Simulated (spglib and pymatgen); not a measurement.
## Eu2Sn in Pnma

Space group Pnma (No. 62); a = 7.304 Å, b = 5.527 Å, c = 9.795 Å, α = β = γ = 90.00°

```tsv
atom	site	symmetry	x	y	z
Eu	4c	.m.	0.2149	0.2500	0.5812
Eu	4c	.m.	0.0082	0.2500	0.2225
Sn	4c	.m.	0.2425	0.2500	0.9115
```

In the conventional cell, repeated periodically, the Sn atom at (0.2425, 0.2500, 0.9115) of the first cell is removed; no atom relaxes.

### Question
Which space group has the crystal after this change?

### Answer
Monoclinic, point group m (order 2, from 8), Pearson symbol mP11. Geometry alone; nothing is said of energy. Sites in one of the equivalent settings:

Space group Pm (No. 6); a = 7.3044 Å, b = 5.5265 Å, c = 9.7952 Å, α = 90.00°, β = 90.00°, γ = 90.00°

| atom | site | symmetry | x | y | z |
|---|---|---|---|---|---|
| Eu | 1a | m | 0.2149 | 0.0000 | 0.5812 |
| Eu | 1b | m | 0.7851 | 0.5000 | 0.4188 |
| Eu | 1b | m | 0.2851 | 0.5000 | 0.0812 |
| Eu | 1a | m | 0.7149 | 0.0000 | 0.9188 |
| Eu | 1a | m | 0.0082 | 0.0000 | 0.2225 |
| Eu | 1b | m | 0.9918 | 0.5000 | 0.7775 |
| Eu | 1b | m | 0.4918 | 0.5000 | 0.7225 |
| Eu | 1a | m | 0.5082 | 0.0000 | 0.2775 |
| Sn | 1b | m | 0.7575 | 0.5000 | 0.0885 |
| Sn | 1b | m | 0.2575 | 0.5000 | 0.4115 |
| Sn | 1a | m | 0.7425 | 0.0000 | 0.5885 |

Structure: Materials Project mp-1213070, relaxed with DFT. (spglib and pymatgen; tolerance 0.01 Å.)
